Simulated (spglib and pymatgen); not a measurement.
This cell was written in a non-standard basis with a shifted origin.

```yaml
crystal:
  lattice:
    - [-4.15062, -2.09320, 3.92809]
    - [-0.26051, -1.18912, 8.52034]
    - [2.49091, 5.48864, 0.84217]
  atoms:
    - { symbol: Gd, position: [0.02871, 0.90481, 0.50885] }
    - { symbol: Gd, position: [0.02871, 0.65481, 0.00885] }
    - { symbol: Mg, position: [0.02871, 0.27981, 0.25885] }
    - { symbol: Mg, position: [0.02871, 0.27981, 0.75885] }
    - { symbol: Mg, position: [0.52871, 0.27981, 0.75885] }
    - { symbol: Mg, position: [0.52871, 0.77981, 0.25885] }
```

### Question
What is the symmetry of this crystal? Give space group, standard cell and sites.

### Answer
Cubic, point group m-3m, Pearson symbol cF24, cubic Laves (MgCu2 type) structure; the primitive cell holds 6 atoms. Sites, in one of the equivalent choices of origin:

Space group Fd-3m, origin choice 1 (No. 227); a = b = c = 8.6069 Å, α = β = γ = 90.00°

```tsv
atom	site	symmetry	x	y	z
Gd	8a	-43m	0.0000	0.0000	0.0000
Mg	16d	.-3m	0.6250	0.6250	0.6250
```

The structure is the DFT-relaxed one (GGA, GGA+U or r2SCAN) of Materials Project entry mp-21049. Worked out with spglib and pymatgen to 0.01 Å.
